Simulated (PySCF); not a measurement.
Gas-phase reaction: Mo2O6 + 4 Cl = 2 MoO2Cl2 + 2 O

Method: PySCF energies (xtb for GFN2) plus ideal-gas RRHO corrections (1 bar). † marks an energy on the PBE0/def2-TZVP geometry and frequencies; other levels use their own. Open shells (unrestricted): Cl (multiplicity 2), O (multiplicity 3); the rest are closed-shell singlets. GFN2 has no spin-polarisation term. Spin-orbit splitting is ignored; it lowers the true energy and changes the entropy of Cl, O. Mo: scalar-relativistic def2 core potential, no spin-orbit coupling.

PBE/def2-SVP gives ΔH°(298 K) = -71 kJ.

Task: What do GFN2-xTB, PBE0/def2-SVP†, PBE0/def2-TZVP give?

Result: GFN2-xTB: 420 kJ; PBE0/def2-SVP†: -116 kJ; PBE0/def2-TZVP: -124 kJ. For scale, ΔH°(298 K) is -71 kJ at this level, -106 kJ at ωB97M-V/def2-TZVP†, and runs from -236 to 420 kJ over the 17 levels computed († marks an energy on the PBE0/def2-TZVP geometry).
